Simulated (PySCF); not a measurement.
Gas-phase reaction: SnH3F + 4 F = SnHF3 + 2 HF

Energies from PySCF (xtb for GFN2), thermal terms from the rigid-rotor harmonic-oscillator model, ideal gas at 1 bar. † marks an energy on the PBE0/def2-TZVP geometry and frequencies; other levels use their own. MP2 and CCSD(T) freeze the core. Open shells (unrestricted): F (multiplicity 2, electronic degeneracy 6); the rest are closed-shell singlets. GFN2 has no spin-polarisation term. Spin-orbit splitting is ignored; it lowers the true energy and changes the entropy of F. Sn: scalar-relativistic def2 core potential, no spin-orbit coupling. SnH3F, SnHF3: computed as isolated molecules; such fragments, hydroxides, amides, oligomers or adducts are transient or little studied in the gas. MP2 isn't extrapolated to the basis-set limit; its ΔH°(298 K) is -1441.0 kJ in def2-SVP and -1555.6 kJ in def2-TZVPP. CCSD(T) isn't extrapolated to the basis-set limit; its ΔH°(298 K) is -1327.7 kJ in def2-SVP and -1436.1 kJ in def2-TZVPP. The harmonic model lacks anharmonicity and excited electronic states, which grow with temperature; levels with a mode under 35 cm⁻¹ are left out.

```tsv
level	ΔE electronic, kJ	ΔH°(298 K), kJ	ΔS°(298 K), J/K	ΔG°(1200 K), kJ
CCSD(T)/def2-SVP†	-1350	-1328	-247	-1025
CCSD(T)/def2-TZVPP†	-1458	-1436	-247	-1133
GFN2-xTB	-1230	-1212	-228	-934
HF/def2-TZVP†	-958	-936	-247	-633
M06-2X/def2-TZVP†	-1508	-1485	-247	-1182
MP2/def2-TZVPP†	-1578	-1556	-247	-1253
PBE0/def2-QZVP†	-1471	-1449	-247	-1146
PBE0/def2-SVP†	-1390	-1368	-247	-1065
r2SCAN/def2-TZVP†	-1478	-1455	-247	-1152
LDA/def2-TZVP†	-1787	-1765	-247	-1462
ωB97X-V/def2-TZVP†	-1470	-1448	-247	-1145
```
ΔH° is lowest at LDA/def2-TZVP† and highest at HF/def2-TZVP†. No reference value is set beside these.
